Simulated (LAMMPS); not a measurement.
Size series of Cu (fcc), shape decahedron, heated in steps.

Method: classical MD, pair style eam/alloy, file Cu_mishin1.eam.alloy, run in LAMMPS.

```csv
atoms,energy above bulk (eV/atom)
100,0.515
383,0.316
695,0.254
1493,0.196
```

### Question
Fit a straight line, y = a + b x^(-1/3), to these rows (x is the first column, y the second) and predict the run at x = 247.

### Answer
Least squares gives a = -0.026864 and b = 2.508. At x = 247 the fit predicts 0.373 eV/atom. The run itself gave 0.363 eV/atom, so the fit is 2.7 % high.
